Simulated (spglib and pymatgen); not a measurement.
Space group Pm-3m (No. 221); a = b = c = 5.1913 Å, α = β = γ = 90.00°

| atom | site | symmetry | x | y | z |
|---|---|---|---|---|---|
| Nd | 3c | 4/mm.m | 0.0000 | 0.5000 | 0.5000 |
| Sm | 1a | m-3m | 0.0000 | 0.0000 | 0.0000 |

Task: Do the factor-group analysis of the Γ-point phonons.

Result: Point group m-3m, 4 atoms in the primitive cell, 12 modes. Γ = 3T1u + T2u. Acoustic: T1u. IR active: 2T1u. Raman active: none. Silent: T2u. (Labels as in phonopy's character tables, standard setting.)

Structure: Materials Project mp-974066, relaxed with DFT. (spglib and pymatgen; tolerance 0.01 Å.)
